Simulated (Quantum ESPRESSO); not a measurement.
Field gradients of Cs2YInBr6 from PBE PAW (JTH datasets; density from pw.x of a modified build of Quantum ESPRESSO, gradients reconstructed from it by a script). The input of pw.x:

```
&CONTROL
  calculation = 'scf'
  prefix = 'x'
  pseudo_dir = './pseudo'
  outdir = './out'
  tprnfor = .true.
/
&SYSTEM
  ibrav = 0
  nat = 10
  ntyp = 4
  ecutwfc = 40
  ecutrho = 160
  occupations = 'fixed'
  nbnd = 46
/
&ELECTRONS
  conv_thr = 1e-11
/
ATOMIC_SPECIES
Cs 132.905 Cs.GGA_PBE-JTH.UPF
Y 88.906 Y.GGA_PBE-JTH.UPF
In 114.818 In.GGA_PBE-JTH.UPF
Br 79.904 Br.GGA_PBE-JTH.UPF
CELL_PARAMETERS angstrom
    0.000000000000     5.992140000000     5.992140000000
    5.992140000000     0.000000000000     5.992140000000
    5.992140000000     5.992140000000     0.000000000000
ATOMIC_POSITIONS crystal
Cs     0.750000000000     0.750000000000     0.750000000000
Cs     0.250000000000     0.250000000000     0.250000000000
Y      0.000000000000     0.000000000000     0.000000000000
In     0.500000000000     0.500000000000     0.500000000000
Br     0.766050000000     0.233950000000     0.233950000000
Br     0.233950000000     0.766050000000     0.766050000000
Br     0.233950000000     0.766050000000     0.233950000000
Br     0.766050000000     0.233950000000     0.766050000000
Br     0.233950000000     0.233950000000     0.766050000000
Br     0.766050000000     0.766050000000     0.233950000000
K_POINTS automatic
4 4 4 0 0 0
```
The cell comes from the Materials Project (a computed structure). It is Cs2YInBr6 in Fm-3m; whether this form has been observed was not checked. Stability against distortions was not tested. The run has no spin polarisation.

Vzz is the sum of three terms, each taken along its main axis: the smooth valence density, the ions (nucleus and frozen core) with the augmentation charges of all other spheres, and the all-electron minus smooth density in the atom's own sphere. The split hangs on the datasets.  Cores are frozen. Against all-electron runs on small test molecules, this scheme's |Vzz| missed by −5 % on Br.

```
site                          smooth valence density  ions and other spheres  own sphere  Vzz (a.u.)
----------------------------  ----------------------  ----------------------  ----------  ----------
Br (atoms 5, 6, 7, 8, 9, 10)                  -0.177                   0.207         [?]         [?]
```

Problem. Complete the blanks.

Solution. 
- Br (atoms 5, 6, 7, 8, 9, 10), own sphere: 1.129
- Br (atoms 5, 6, 7, 8, 9, 10), Vzz (a.u.): 1.160
